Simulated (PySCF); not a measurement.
Gas-phase reaction: SnO2 + F2 = SnF2 + O2

Energies from PySCF, thermal terms from the rigid-rotor harmonic-oscillator model, ideal gas at 1 bar. † marks an energy on the PBE0/def2-TZVP geometry and frequencies. MP2 and CCSD(T) freeze the core. Open shells (unrestricted): O2 (multiplicity 3); the rest are closed-shell singlets. B3LYP is the form with VWN-RPA correlation. Sn: scalar-relativistic def2 core potential, no spin-orbit coupling. SnO2: computed as isolated molecules; such fragments, hydroxides, amides, oligomers or adducts are transient or little studied in the gas. MP2 isn't extrapolated to the basis-set limit; its ΔH°(298 K) is -592.4 kJ in def2-SVP and -533.0 kJ in def2-TZVPP. CCSD(T) isn't extrapolated to the basis-set limit; its ΔH°(298 K) is -603.4 kJ in def2-SVP and -549.0 kJ in def2-TZVPP. The harmonic model lacks anharmonicity and excited electronic states, which grow with temperature; levels with a mode under 35 cm⁻¹ are left out. Warning, large T1 diagnostic: SnO2 (CCSD(T)/def2-SVP†).

ΔH° and ΔS° at 298 K: B3LYP/def2-TZVP† -597 kJ, 29 J/K; CCSD(T)/def2-SVP† -603 kJ, 29 J/K; M06-2X/def2-TZVP† -617 kJ, 29 J/K; MP2/def2-TZVPP† -533 kJ, 29 J/K; PBE0/def2-SVP† -647 kJ, 29 J/K.

Q: With the heat capacities included, give log10 K (1 bar) at 800, 1000, 1400, 1600, 2500 K from B3LYP/def2-TZVP†, CCSD(T)/def2-SVP†, M06-2X/def2-TZVP†, MP2/def2-TZVPP†, PBE0/def2-SVP†.

A: 
| T (K) | B3LYP/def2-TZVP† | CCSD(T)/def2-SVP† | M06-2X/def2-TZVP† | MP2/def2-TZVPP† | PBE0/def2-SVP† |
|---|---|---|---|---|---|
| 800 | 40.4 | 40.9 | 41.8 | 36.3 | 43.7 |
| 1000 | 32.6 | 33.0 | 33.7 | 29.3 | 35.2 |
| 1400 | 23.7 | 23.9 | 24.4 | 21.3 | 25.5 |
| 1600 | 20.9 | 21.1 | 21.5 | 18.8 | 22.5 |
| 2500 | 13.8 | 13.9 | 14.2 | 12.4 | 14.8 |
